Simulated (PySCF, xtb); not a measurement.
Homolysis of single bonds, series HO-X. All species are isolated molecules in the gas phase. One relaxed conformer stands for each flexible species; it need not be the lowest. Strings in code marks are SMILES.

Quantity: homolytic bond dissociation enthalpy at 298 K (no spin–orbit term), in kJ/mol. Thermal and zero-point terms are GFN2-xTB rigid-rotor harmonic values (xtb).

Level 1: B3LYP-D3(BJ)/def2-TZVP (PySCF)
Level 2: PBE-D3(BJ)/def2-TZVP // B3LYP-D3(BJ)/def2-TZVP (PySCF)
Level 3: BP86/6-31G* // B3LYP-D3(BJ)/def2-TZVP (PySCF)
Level 4: M06-2X/6-31G* // B3LYP-D3(BJ)/def2-TZVP (PySCF)

```csv
species,level 1,level 2,level 3,level 4
"C–C bond of `CC(C)O` (C–C–O–H torsion 178°), giving `C[CH]O` (C–C–O–H torsion 177°) and `[CH3]`",335.9,348.0,347.5,377.8
"C–O bond of `CO`, giving `[CH3]` and `[OH]`",370.5,397.5,399.1,401.9
"C–Si bond of `C[Si](C)(C)O` (C–Si–O–H torsion 60°), giving `C[Si](C)O` (C–Si–O–H torsion 177°) and `[CH3]`",369.7,372.4,363.7,391.1
"C–O bond of `CCO` (C–C–O–H torsion 59°), giving `[CH2]C` and `[OH]`",373.8,399.0,399.9,407.9
"C–O bond of `N#CO`, giving `[C]#N` and `[OH]`",502.8,522.5,517.4,527.3
"O–S bond of `OS` (H–O–S–H torsion 91°), giving `[OH]` and `[SH]`",284.1,318.3,296.1,286.5
"C–O bond of `O=CO` (O–C–O–H torsion 0°), giving `[CH]=O` and `[OH]`",447.0,476.6,483.2,484.0
"Si–O bond of `C[Si](C)(C)O` (C–Si–O–H torsion 60°), giving `C[Si](C)C` and `[OH]`",526.9,530.8,515.2,534.2
```
